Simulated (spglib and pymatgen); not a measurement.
A powder of SiO2 is trigonal.

Simulated powder pattern, Cu Kα1, λ = 1.54056 Å (kinematic, ideal powder, no thermal factors, no anomalous dispersion; the 18 strongest lines at most, above 1 %, up to 2θ = 90°):

```
2θ (°)  I/Imax (%)
------  ----------
9.58           100
13.01           26
14.10          3.3
16.18           11
17.92           12
20.82           24
25.15          8.8
26.19          7.0
30.94           13
31.06          3.9
31.37          5.9
34.89          3.0
36.36          2.5
48.22          1.9
49.36          2.1
51.23          2.4
53.90          2.0
56.66          1.9
```

Task: Assign Miller indices and find the cell.

Result: Centring R, a = 13.5970 Å, b = 13.5970 Å, c = 14.8360 Å, α = 90.00°, β = 90.00°, γ = 120.00°. Lines: 9.58° (1 0 -1 1), 13.01° (1 1 -2 0), 14.10° (0 1 -1 2), 16.18° (0 2 -2 1), 17.92° (0003), 20.82° (2 1 -3 1), 25.15° (1 0 -1 4), 26.19° (2 2 -4 0), 30.94° (4 0 -4 1), 31.06° (0 1 -1 5), 31.37° (2 1 -3 4), 34.89° (4 1 -5 0), 36.36° (1 2 -3 5), 48.22° (5 2 -7 0), 49.36° (5 0 -5 5), 51.23° (4 1 -5 6)+(1 4 -5 6), 53.90° (4 4 -8 0), 56.66° (6 2 -8 1). The structure behind the pattern has space group R-3m, hexagonal axes (No. 166); the lines alone need not fix it.

Structure: Materials Project mp-17909, relaxed with DFT. Analysis: spglib and pymatgen, 0.01 Å.
